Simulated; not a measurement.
Relaxation path of [Al(Me)2(NH3)]+ (start shape: T-shaped, trans C/N). Calculation: B3LYP (VWN5)/def2-TZVP, restricted.

```xyz
13

Al    -0.6969     0.0000    -0.0301
C      1.2662     0.0000    -0.0301
H      1.6807    -0.8339     0.5509
H      1.6746     0.9212     0.4000
H      1.6798    -0.0815    -1.0448
C     -0.6969     0.0000    -1.9940
H     -0.3448    -0.9540    -2.4101
H     -0.0550     0.7856    -2.4048
H     -1.6994     0.1807    -2.4042
N     -0.6969     0.0000     2.0485
H     -1.3457    -0.6962     2.4235
H     -0.9844     0.8986     2.4455
H      0.2185    -0.2208     2.4496
```
Charge +1, spin multiplicity 1.

Energy above the end point at the optimiser's evaluations (trial steps that it rejected included):

```
evaluation | kcal/mol
        1 | ############################## 48.61
        3 | ######### 14.63
        5 | ### 5.29
        7 | # 0.83
        9 | # 0.86
       10 |  0.16
       12 |  0.15
       14 |  0.13
       16 |  0.12
       18 |  0.11
       20 |  0.07
       22 |  0.07
       24 |  0.08
       26 |  0.04
       28 |  0.02
       29 |  0.09
       31 |  0.01
       33 |  0.00
       35 |  0.01
       37 |  0.00
```

Distances along the way (Å):

```tsv
evaluation	Al1–N10	Al1–C6	Al1–C2
1	2.08	1.96	1.96
8	2.02	1.92	1.92
15	2.03	1.93	1.93
22	2.03	1.93	1.93
29	2.03	1.93	1.93
37	2.03	1.93	1.93
```

Outcome: the intended bonds are there, in a shape that is planar with angles of 109°, 109° and 142°; very flat minimum (lowest mode 18 cm⁻¹; its symmetry is not resolved) (C1).
